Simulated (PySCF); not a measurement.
Gas-phase reaction: 2 H₂O₂ + 3 Si₂O₂ = 2 H₂SiO + 4 SiO₂

Computed with PySCF and rigid-rotor harmonic-oscillator thermochemistry at 1 bar. S°(298 K) at PBE0/def2-TZVP differs from the NASA 1993 table for H₂O₂ (-8 J/mol/K); whether the harmonic model or the table's entry is off was not settled. † marks an energy on the PBE0/def2-TZVP geometry and frequencies; other levels use their own. MP2 and CCSD(T) freeze the core. 6-31G* has spherical d functions here. All species are closed-shell singlets. B3LYP is the form with VWN-RPA correlation. No R ln 2 is added for the mirror-image form of H₂O₂. Si₂O₂, H₂SiO: computed as isolated molecules; such fragments, hydroxides, amides, oligomers or adducts are transient or little studied in the gas. MP2 isn't extrapolated to the basis-set limit; its ΔH°(298 K) is 90.2 kJ in def2-SVP and 56.2 kJ in def2-TZVPP. CCSD(T) isn't extrapolated to the basis-set limit; its ΔH°(298 K) is 248.7 kJ in def2-SVP and 217.4 kJ in def2-TZVPP. The harmonic model lacks anharmonicity and excited electronic states, which grow with temperature; levels with a mode under 35 cm⁻¹ are left out. Internal rotation in H₂O₂ is treated as a harmonic vibration of one conformer, which makes the entropy rough. Warning, large T1 diagnostic: H₂SiO, SiO₂ (CCSD(T)/def2-SVP†, CCSD(T)/def2-TZVPP†).

```tsv
level	ΔE electronic, kJ	ΔH°(298 K), kJ	ΔS°(298 K), J/K	ΔG°(1800 K), kJ
B3LYP/6-31G*	292	262	129	23
CCSD(T)/def2-SVP†	283	249	130	7
CCSD(T)/def2-TZVPP†	252	217	130	-25
HF/6-31G*	488	452	129	212
HF/def2-TZVP†	402	367	130	125
MP2/def2-SVP†	125	90	130	-152
r2SCAN/def2-TZVP†	150	115	130	-127
LDA/def2-TZVP†	313	278	130	36
ωB97X-V/def2-TZVP†	299	264	130	22
```
ΔH° is lowest at MP2/def2-SVP† and highest at HF/6-31G*. No reference value is set beside these.
